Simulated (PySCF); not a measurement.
A structure optimised at r2SCAN-D4/def2-SVP, used in a PySCF frequency run:

```
C
F 1 1.3252
F 1 1.3252 2 108.92
F 1 1.3252 2 108.92 3 118.66
I 1 2.1801 2 110.02 3 -120.67
```
Charge 0, spin multiplicity 1.

### Question
Write its SMILES, formula and point group.

### Answer
FC(F)(F)I, CF₃I, C3v

### Question
What are its rotational constants (standard atomic weights)?

### Answer
5.7198, 1.4952, 1.4952 GHz
